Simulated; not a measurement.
Input (r2SCAN/def2-TZVPD):

Input for the program:
```yaml
crystal:
  periodic: [false, false, false]
  atoms:
    - {symbol: Si, position_ang: [-1.06488950, -0.03008857, 0.17411928]}
    - {symbol: Si, position_ang: [1.06488950, 0.03008857, -0.17411928]}
    - {symbol: H, position_ang: [-1.88454236, 1.15411193, -0.15952218]}
    - {symbol: H, position_ang: [-1.79365722, -1.30036191, -0.02782494]}
    - {symbol: H, position_ang: [1.88454236, -1.15411193, 0.15952218]}
    - {symbol: H, position_ang: [1.79365722, 1.30036191, 0.02782494]}
basis:
  gaussian:
    orbitals: def2-TZVPD
hamiltonian:
  xc: {name: r2SCAN}
magnetization: {spin_polarized: true, initial_magnetization: 2}
```

End of the output:

```
integrals: 0.04 GiB planned
754 factors; their error is unknown
mean field: 0.44 GiB planned
mean field evaluation 1: about -15814.9964 eV, gradient 1.0e1 eV
mean field evaluation 2: about -15815.7654 eV, gradient 4.6e0 eV
mean field evaluation 4: about -15815.8941 eV, gradient 3.5e-1 eV
mean field evaluation 8: about -15815.8830 eV, gradient 6.0e-2 eV
mean field evaluation 16: about -15815.8831 eV, gradient 3.8e-5 eV
mean field -15815.88305205 eV, -581.2229817724 hartree, gradient 3.8e-5 eV, S^2 2.016059; 0 other end points of the search recorded, 0 dependent functions left out
reference -15815.88306882 eV, -581.2229823885 hartree; 17, 15 occupied and 105, 107 virtual orbitals, 754 factors
Total energy: -15815.88306882 eV, -581.2229823885 hartree
```

This state (charge 0, triplet) is run at the relaxed geometry of the species with charge 0 and multiplicity 1, and is a spin state other than that species' own.
